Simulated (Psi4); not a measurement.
C₄H₁₀Se, charge -1, doublet, at the geometry of the source list (a state made from the parent by changing its charge; the spin is typed, not shown lowest) (a gas-phase anion, which may not be bound at this level), with bond 13-5 at 2.2 times its length; HF/STO-3G (Psi4).

Here is a job for Psi4.
```
memory 2 GB

molecule {
-1 2
  C     2.66870000   -0.13940000    0.08260000
  C     1.20790000    0.08130000   -0.25570000
  Se    0.03750000   -0.97100000    0.94600000
  C    -1.59560000    0.12600000    0.77100000
  C    -2.31960000   -0.07170000   -0.54390000
  H     2.86020000    0.11910000    1.12300000
  H     2.94580000   -1.18250000   -0.06950000
  H     3.29890000    0.48460000   -0.55320000
  H     0.92590000    1.12810000   -0.11700000
  H     0.99250000   -0.21770000   -1.28420000
  H    -1.28090000    1.16220000    0.90480000
  H    -2.22370000   -0.16480000    1.61550000
  H    -3.04626000   -2.33924000   -0.77424000
  H    -1.67410000    0.17150000   -1.38530000
  H    -3.19360000    0.57660000   -0.58540000
}

set basis sto-3g
set reference uhf
set stability_analysis follow
set scf_type pk

energy('scf')
print_variables()
```

What the program printed (banner, timings and long lists left out):

```
   => Loading Basis Set <=

    Name: STO-3G
    Role: ORBITAL
    Keyword: BASIS

         ---------------------------------------------------------
                                   SCF
               by Justin Turney, Rob Parrish, Andy Simmonett
                          and Daniel G. A. Smith
                              UHF Reference
         ---------------------------------------------------------

  ==> Geometry <==

    Molecular point group: c1
    Full point group: C1

    Geometry (in Angstrom), charge = -1, multiplicity = 2:

       Center              X                  Y                   Z               Mass
    ------------   -----------------  -----------------  -----------------  -----------------
         C            2.653226104776     0.425177430895    -0.461729912509    12.000000000000
         C            1.192426104776     0.645877430895    -0.800029912509    12.000000000000
         SE           0.022026104776    -0.406422569105     0.401670087491    79.916521800000
         C           -1.611073895224     0.690577430895     0.226670087491    12.000000000000
         C           -2.335073895224     0.492877430895    -1.088229912509    12.000000000000
         H            2.844726104776     0.683677430895     0.578670087491     1.007825032230
         H            2.930326104776    -0.617922569105    -0.613829912509     1.007825032230
         H            3.283426104776     1.049177430895    -1.097529912509     1.007825032230
         H            0.910426104776     1.692677430895    -0.661329912509     1.007825032230
         H            0.977026104776     0.346877430895    -1.828529912509     1.007825032230
         H           -1.296373895224     1.726777430895     0.360470087491     1.007825032230
         H           -2.239173895224     0.399777430895     1.071170087491     1.007825032230
         H           -3.061733895224    -1.774662569105    -1.318569912509     1.007825032230
         H           -1.689573895224     0.736077430895    -1.929629912509     1.007825032230
         H           -3.209073895224     1.141177430895    -1.129729912509     1.007825032230

  Running in c1 symmetry.

  Rotational constants: A =      0.17952  B =      0.06106  C =      0.05076 [cm^-1]
  Rotational constants: A =   5381.95102  B =   1830.48805  C =   1521.79178 [MHz]
  Nuclear repulsion =  352.739631236048467

  Charge       = -1
  Multiplicity = 2
  Electrons    = 69
  Nalpha       = 35
  Nbeta        = 34

  ==> Algorithm <==

  SCF Algorithm Type is PK.
  DIIS enabled.
  MOM disabled.
  Fractional occupation disabled.
  Guess Type is SAD.
  Energy threshold   = 1.00e-06
  Density threshold  = 1.00e-06
  Integral threshold = 1.00e-12

  ==> Primary Basis <==

  Basis Set: STO-3G
    Blend: STO-3G
    Number of shells: 30
    Number of basis functions: 48
    Number of Cartesian functions: 49
    Spherical Harmonics?: true
    Max angular momentum: 2

  ==> Integral Setup <==

  Using in-core PK algorithm.
   Calculation information:
      Number of atoms:                  15
      Number of AO shells:              30
      Number of primitives:             90
      Number of atomic orbitals:        49
      Number of basis functions:        48

      Integral cutoff                 1.00e-12
      Number of threads:                 1

  Performing in-core PK
  Using 1384152 doubles for integral storage.
  We computed 95002 shell quartets total.
  Whereas there are 108345 unique shell quartets.

  ==> DiskJK: Disk-Based J/K Matrices <==

    J tasked:                  Yes
    K tasked:                  Yes
    wK tasked:                  No
    Schwarz Cutoff:          1E-12

  Minimum eigenvalue in the overlap matrix is 2.1080272627E-01.
  Reciprocal condition number of the overlap matrix is 8.6256466006E-02.
    Using symmetric orthogonalization.

  ==> Pre-Iterations <==

  SCF Guess: Superposition of Atomic Densities via on-the-fly atomic UHF (no occupation information).

   -------------------------
    Irrep   Nso     Nmo
   -------------------------
     A         48      48
   -------------------------
    Total      48      48
   -------------------------

  ==> Iterations <==

                        Total Energy        Delta E     RMS |[F,P]|

   @UHF iter SAD: -2522.60596569411700   -2.52261e+03   0.00000e+00
   @UHF iter   1: -2528.38349328691811   -5.77753e+00   9.54590e-03 ADIIS/DIIS
   @UHF iter   2: -2528.58870044267178   -2.05207e-01   3.19236e-03 ADIIS/DIIS
   @UHF iter   3: -2528.61103747703555   -2.23370e-02   1.07012e-03 ADIIS/DIIS
   @UHF iter   4: -2528.61992889043131   -8.89141e-03   6.82446e-04 ADIIS/DIIS
   @UHF iter   5: -2528.62602146744666   -6.09258e-03   2.85763e-04 ADIIS/DIIS
   @UHF iter   6: -2528.62708390690159   -1.06244e-03   9.23138e-05 DIIS
   @UHF iter   7: -2528.62714688099277   -6.29741e-05   4.10431e-05 DIIS
   @UHF iter   8: -2528.62715565645294   -8.77546e-06   1.19041e-05 DIIS
   @UHF iter   9: -2528.62715628108117   -6.24628e-07   4.46781e-06 DIIS
   @UHF iter  10: -2528.62715638544796   -1.04367e-07   2.05438e-06 DIIS
   @UHF iter  11: -2528.62715641093291   -2.54850e-08   9.19127e-07 DIIS
  Energy and wave function converged.

    Wavefunction stable under totally symmetric rotations.
    Lowest totally symmetric eigenvalue: 0.147165
    Lowest UHF->UHF stability eigenvalues:
       A 0.147165

    Stability analysis over.

  ==> Post-Iterations <==

   @Spin Contamination Metric:   3.303710341E-04
   @S^2 Expected:                7.500000000E-01
   @S^2 Observed:                7.503303710E-01
   @S   Expected:                5.000000000E-01
   @S   Observed:                5.000000000E-01

    Orbital Energies [Eh]
    ---------------------

    Alpha Occupied:

       1A   -455.375193     2A    -58.540576     3A    -53.255361
       4A    -53.254433     5A    -53.252964     6A    -10.923385
       7A    -10.896015     8A    -10.812615     9A    -10.541819
      10A     -8.007556    11A     -5.849075    12A     -5.844117
      13A     -5.835350    14A     -1.467852    15A     -1.467082
      16A     -1.457825    17A     -1.452735    18A     -1.451097
      19A     -0.865134    20A     -0.733483    21A     -0.671241
      22A     -0.536177    23A     -0.475275    24A     -0.456668
      25A     -0.415194    26A     -0.359532    27A     -0.342066
      28A     -0.322149    29A     -0.237653    30A     -0.197867
      31A     -0.180742    32A     -0.160657    33A     -0.122016
      34A     -0.047345    35A      0.115141

    Alpha Virtual:

      36A      0.548440    37A      0.619092    38A      0.770413
      39A      0.807732    40A      0.831794    41A      0.866470
      42A      0.888797    43A      0.915791    44A      0.920777
      45A      0.939475    46A      1.047198    47A      1.097053
      48A      1.119052

    Beta Occupied:

       1A   -455.375186     2A    -58.540569     3A    -53.255352
       4A    -53.254414     5A    -53.252962     6A    -10.923383
       7A    -10.896024     8A    -10.813089     9A    -10.536356
      10A     -8.007532    11A     -5.849044    12A     -5.844065
      13A     -5.835344    14A     -1.467836    15A     -1.467062
      16A     -1.457817    17A     -1.452721    18A     -1.451088
      19A     -0.865131    20A     -0.732489    21A     -0.670568
      22A     -0.533140    23A     -0.470017    24A     -0.456301
      25A     -0.414876    26A     -0.359205    27A     -0.341888
      28A     -0.320439    29A     -0.236473    30A     -0.196675
      31A     -0.159370    32A     -0.121181    33A     -0.047021
      34A      0.142935

    Beta Virtual:

      35A      0.546942    36A      0.564474    37A      0.621085
      38A      0.770419    39A      0.807756    40A      0.831785
      41A      0.866507    42A      0.889149    43A      0.916066
      44A      0.921253    45A      0.940979    46A      1.053491
      47A      1.103010    48A      1.126131

    Final Occupation by Irrep:
              A
    DOCC [    34 ]
    SOCC [     1 ]
    NA   [    35 ]
    NB   [    34 ]

  @UHF Final Energy: -2528.62715641093291

   => Energetics <=

    Nuclear Repulsion Energy =            352.7396312360484671
    One-Electron Energy =               -4251.5789405317900673
    Two-Electron Energy =                1370.2121528848085745
    Total Energy =                      -2528.6271564109329120

  UHF NO Occupations:
  HONO-2 :   33  A 1.9999636
  HONO-1 :   34  A 1.9999328
  HONO-0 :   35  A 1.0000000
  LUNO+0 :   36  A 0.0000672
  LUNO+1 :   37  A 0.0000364
  LUNO+2 :   38  A 0.0000314
  LUNO+3 :   39  A 0.0000281

Computation Completed

Properties will be evaluated at   0.000000,   0.000000,   0.000000 [a0]

Properties computed using the SCF density matrix

 Multipole Moments:

 ------------------------------------------------------------------------------------
     Multipole            Electronic (a.u.)      Nuclear  (a.u.)        Total (a.u.)
 ------------------------------------------------------------------------------------

 L = 1.  Multiply by 2.5417464519 to convert [e a0] to [Debye]
 Dipole X            :          4.4562564           -0.7636097            3.6926467
 Dipole Y            :         -9.1978940            9.6231002            0.4252061
 Dipole Z            :         12.1653800          -10.6806830            1.4846970
 Magnitude           :                                                    4.0025948

 ------------------------------------------------------------------------------------

  Variable Map:
  ----------------------------------------------------------------------------
  "CURRENT ENERGY"           =>   -2528.627156410933
  "CURRENT REFERENCE ENERGY" =>   -2528.627156410933
  "DD SOLVATION ENERGY"      =>       0.000000000000
  "HF KINETIC ENERGY"        =>    2528.378899870926
  "HF POTENTIAL ENERGY"      =>   -5057.006056281859
  "HF TOTAL ENERGY"          =>   -2528.627156410933
  "HF VIRIAL RATIO"          =>       2.000098188029
  "NUCLEAR REPULSION ENERGY" =>     352.739631236048
  "ONE-ELECTRON ENERGY"      =>   -4251.578940531790
  "PCM POLARIZATION ENERGY"  =>       0.000000000000
  "PE ENERGY"                =>       0.000000000000
  "SCF ITERATION ENERGY"     =>   -2528.627156410933
  "SCF ITERATIONS"           =>      11.000000000000
  "SCF TOTAL ENERGY"         =>   -2528.627156410933
  "TWO-ELECTRON ENERGY"      =>    1370.212152884809

  Array Variable Map:
  ----------------------------------------------------------------------------
  "CURRENT DIPOLE"           =>       3.692646686832 ... 1.484697024794 1 by 3
  "SCF DIPOLE"               =>       3.692646686832 ... 1.484697024794 1 by 3
  "SCF STABILITY EIGENVALUES" =>       0.147164877190 ... 0.147164877190 1 by 1
  "SCF TOTAL ENERGIES"       =>   -2522.605965694117 ... -2528.627156410933 1 by 12
```
